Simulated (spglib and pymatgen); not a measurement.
```cif
data_F18Mg3Ti3
_chemical_formula_sum 'Mg3 Ti3 F18'
_space_group_name_H-M_alt 'R-3 :H'
_space_group_IT_number 148
_space_group_name_Hall '-R 3'
_cell_length_a 5.21656
_cell_length_b 5.21656
_cell_length_c 13.33352
_cell_angle_alpha 90.000
_cell_angle_beta 90.000
_cell_angle_gamma 120.000
loop_
_atom_site_label
_atom_site_type_symbol
_atom_site_symmetry_multiplicity
_atom_site_Wyckoff_symbol
_atom_site_fract_x
_atom_site_fract_y
_atom_site_fract_z
_atom_site_occupancy
Mg1 Mg 3 b 0.00000 0.00000 0.50000 1
Ti1 Ti 3 a 0.00000 0.00000 0.00000 1
F1 F 18 f 0.07632 0.32347 0.08122 1
```

Task: With the formal charges Mg +2, Ti +4, F -1, give the electrostatic site potentials and the Ewald energy per formula unit.

Result: Ewald energy -142.25 eV per MgTiF6 (-13725 kJ/mol). Potentials: Mg (3b) -23.22 V, Ti (3a) -38.45 V, F (18f) 14.04 V (zero of potential: the cell average). This is the point-charge term alone, without repulsion, polarisation or covalency.

Structure: Materials Project mp-1399447, relaxed with DFT. By spglib and pymatgen, symprec 0.01 Å.
